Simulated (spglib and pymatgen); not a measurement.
Space group Cmcm (No. 63); a = 4.671 Å, b = 15.108 Å, c = 6.751 Å, α = β = γ = 90.00°

```csv
atom,site,symmetry,x,y,z
Ba,4c,m2m,0.0000,0.2784,0.2500
La,4c,m2m,0.0000,0.5476,0.2500
Si,8f,m..,0.0000,0.0742,0.5690
```

The cell is strained by +2 % along [001]; perpendicular directions and fractional coordinates are kept.

### Question
What space group results, and how do the sites split?

### Answer
Orthorhombic, point group mmm (order 8, from 8), Pearson symbol oS16. Geometry alone; nothing is said of energy. Sites in one of the equivalent settings:

Space group Cmcm (No. 63); a = 4.6711 Å, b = 15.1082 Å, c = 6.8863 Å, α = β = γ = 90.00°

| atom | site | symmetry | x | y | z |
|---|---|---|---|---|---|
| Ba | 4c | m2m | 0.0000 | 0.2784 | 0.2500 |
| La | 4c | m2m | 0.0000 | 0.5476 | 0.2500 |
| Si | 8f | m.. | 0.0000 | 0.0742 | 0.5690 |

Structure: Materials Project mp-1078225, relaxed with DFT. (spglib and pymatgen; tolerance 0.01 Å.)
